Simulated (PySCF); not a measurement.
Gas-phase reaction: 2 WOF4 + 4 F → 2 WF6 + O2

Computed with PySCF (xtb for GFN2) and rigid-rotor harmonic-oscillator thermochemistry at 1 bar. † marks an energy on the PBE0/def2-TZVP geometry and frequencies; other levels use their own. MP2 and CCSD(T) freeze the core. Open shells (unrestricted): F (multiplicity 2, electronic degeneracy 6), O2 (multiplicity 3); the rest are closed-shell singlets. GFN2 has no spin-polarisation term. Spin-orbit splitting is ignored; it lowers the true energy and changes the entropy of F. W: scalar-relativistic def2 core potential, no spin-orbit coupling. MP2 isn't extrapolated to the basis-set limit; its ΔH°(298 K) is -921.4 kJ in def2-SVP and -962.1 kJ in def2-TZVPP. CCSD(T) isn't extrapolated to the basis-set limit. The harmonic model lacks anharmonicity and excited electronic states, which grow with temperature; levels with a mode under 35 cm⁻¹ are left out. Soft modes under 120 cm⁻¹ make the harmonic entropy rough for WOF4. Warning, large T1 diagnostic: WF6, WOF4 (CCSD(T)/def2-SVP†).

```csv
level,"ΔE electronic, kJ","ΔH°(298 K), kJ","ΔS°(298 K), J/K","ΔG°(1600 K), kJ"
CCSD(T)/def2-SVP†,-918,-907,-414,-239
GFN2-xTB,-1428,-1421,-390,-798
HF/def2-TZVP†,-563,-553,-414,115
M06-2X/def2-TZVP†,-1003,-993,-414,-325
MP2/def2-SVP†,-932,-921,-414,-253
PBE/def2-SVP,-1214,-1204,-409,-544
PBE/def2-TZVP†,-1146,-1136,-414,-467
PBE0/def2-QZVP†,-1033,-1022,-414,-354
PBE0/def2-TZVP,-1030,-1019,-414,-351
r2SCAN/def2-TZVP†,-1100,-1090,-414,-422
LDA/def2-TZVP†,-1433,-1423,-414,-755
```
ΔH° is lowest at LDA/def2-TZVP† and highest at HF/def2-TZVP†. No reference value is set beside these.
